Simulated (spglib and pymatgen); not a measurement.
## Na6Cd16Au7: one structure

Na6Cd16Au7: cubic, a = 13.6527 Å, b = 13.6527 Å, c = 13.6527 Å, α = 90.00°, β = 90.00°, γ = 90.00°.

Compute d for (1 2 -2) and (213) and their interplanar angle.

d(1 2 -2) = 4.551 Å, d(213) = 3.649 Å, angle between normals 100.3°; both lie in the zone [8 -7 -3].

Give the spacings of the planes (2 1 -1) and (013) and the angle between them.

d(2 1 -1) = 5.574 Å, d(013) = 4.317 Å, angle between normals 105.0°; both lie in the zone [2 -3 1].

Give the spacings of the planes (1 2 -2) and (2 -1 -1) and the angle between them.

d(1 2 -2) = 4.551 Å, d(2 -1 -1) = 5.574 Å, angle between normals 74.2°; both lie in the zone [-4 -3 -5].

Structure: Materials Project mp-982883, relaxed with DFT. (spglib and pymatgen; tolerance 0.01 Å.)
